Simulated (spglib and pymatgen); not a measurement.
Simulated powder pattern, Cu Kα1, λ = 1.54056 Å (kinematic, ideal powder, no thermal factors, no anomalous dispersion; the 14 strongest lines at most, above 1 %, up to 2θ = 90°):

```json
[
 {"2θ (°)": "8.35", "I/Imax (%)": "100"},
 {"2θ (°)": "20.44", "I/Imax (%)": "7.1"},
 {"2θ (°)": "27.24", "I/Imax (%)": "4.9"},
 {"2θ (°)": "27.92", "I/Imax (%)": "6.1"},
 {"2θ (°)": "30.12", "I/Imax (%)": "17"},
 {"2θ (°)": "30.52", "I/Imax (%)": "14"},
 {"2θ (°)": "30.82", "I/Imax (%)": "6.1"},
 {"2θ (°)": "30.85", "I/Imax (%)": "3.8"},
 {"2θ (°)": "30.99", "I/Imax (%)": "18"},
 {"2θ (°)": "31.88", "I/Imax (%)": "5.1"},
 {"2θ (°)": "31.94", "I/Imax (%)": "15"},
 {"2θ (°)": "34.56", "I/Imax (%)": "8.2"},
 {"2θ (°)": "37.15", "I/Imax (%)": "10"},
 {"2θ (°)": "55.89", "I/Imax (%)": "5.4"}
]
```

Which structure gives this pattern?
A. KPH3O4F, P2₁/c (No. 14), a = 6.3768 Å, b = 7.4983 Å, c = 9.3719 Å, α = γ = 90.00°, β = 101.21°
B. KCa2P4H11O18, P1 (No. 1), a = 5.7008 Å, b = 6.3536 Å, c = 12.2859 Å, α = 76.48°, β = 84.39°, γ = 65.00°
C. KCuPH2O5, P2₁/c (No. 14), a = 10.5988 Å, b = 6.8778 Å, c = 6.8091 Å, α = γ = 90.00°, β = 92.79°
D. KCoPH2O5, Pm (No. 6), a = 9.6519 Å, b = 5.6496 Å, c = 9.6565 Å, α = γ = 90.00°, β = 119.55°

C, KCuPH2O5, P2₁/c (No. 14), a = 10.5988 Å, b = 6.8778 Å, c = 6.8091 Å, α = γ = 90.00°, β = 92.79°

Other candidates: KCa2P4H11O18, DFT-relaxed, Materials Project mp-697128; KCoPH2O5, DFT-relaxed, Materials Project mp-643954; KPH3O4F, DFT-relaxed, Materials Project mp-24214.

The structure is the DFT-relaxed one (GGA, GGA+U or r2SCAN) of Materials Project entry mp-706287. By spglib and pymatgen, symprec 0.01 Å.
